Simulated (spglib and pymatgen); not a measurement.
**SmTl(PSe3)2 in P2₁**

Space group P2₁ (No. 4); a = 6.912 Å, b = 7.756 Å, c = 10.355 Å, α = 90.00°, β = 91.00°, γ = 90.00°

| atom | site | symmetry | x | y | z |
|---|---|---|---|---|---|
| Sm | 2a | 1 | 0.7135 | 0.4978 | 0.5024 |
| Tl | 2a | 1 | 0.1877 | 0.2165 | 0.9935 |
| P | 2a | 1 | 0.3081 | 0.7242 | 0.2018 |
| P | 2a | 1 | 0.1884 | 0.5068 | 0.3229 |
| Se | 2a | 1 | 0.0970 | 0.9313 | 0.2305 |
| Se | 2a | 1 | 0.9115 | 0.4110 | 0.2431 |
| Se | 2a | 1 | 0.3438 | 0.6325 | 0.0069 |
| Se | 2a | 1 | 0.4321 | 0.3060 | 0.6782 |
| Se | 2a | 1 | 0.1364 | 0.6266 | 0.5165 |
| Se | 2a | 1 | 0.4235 | 0.3091 | 0.3254 |

Task: Expand the sites to the full conventional cell.

Result: 20 atoms, in fractional coordinates:

| atom | x | y | z |
|---|---|---|---|
| Sm | 0.2865 | 0.9978 | 0.4976 |
| Sm | 0.7135 | 0.4978 | 0.5024 |
| Tl | 0.1877 | 0.2165 | 0.9935 |
| Tl | 0.8123 | 0.7165 | 0.0065 |
| P | 0.3081 | 0.7242 | 0.2018 |
| P | 0.6919 | 0.2242 | 0.7982 |
| P | 0.1884 | 0.5068 | 0.3229 |
| P | 0.8116 | 0.0068 | 0.6771 |
| Se | 0.0970 | 0.9313 | 0.2305 |
| Se | 0.9030 | 0.4313 | 0.7695 |
| Se | 0.0885 | 0.9110 | 0.7569 |
| Se | 0.9115 | 0.4110 | 0.2431 |
| Se | 0.3438 | 0.6325 | 0.0069 |
| Se | 0.6562 | 0.1325 | 0.9931 |
| Se | 0.4321 | 0.3060 | 0.6782 |
| Se | 0.5679 | 0.8060 | 0.3218 |
| Se | 0.1364 | 0.6266 | 0.5165 |
| Se | 0.8636 | 0.1266 | 0.4835 |
| Se | 0.4235 | 0.3091 | 0.3254 |
| Se | 0.5765 | 0.8091 | 0.6746 |

The structure is the DFT-relaxed one (GGA, GGA+U or r2SCAN) of Materials Project entry mp-1105449. (spglib and pymatgen; tolerance 0.01 Å.)
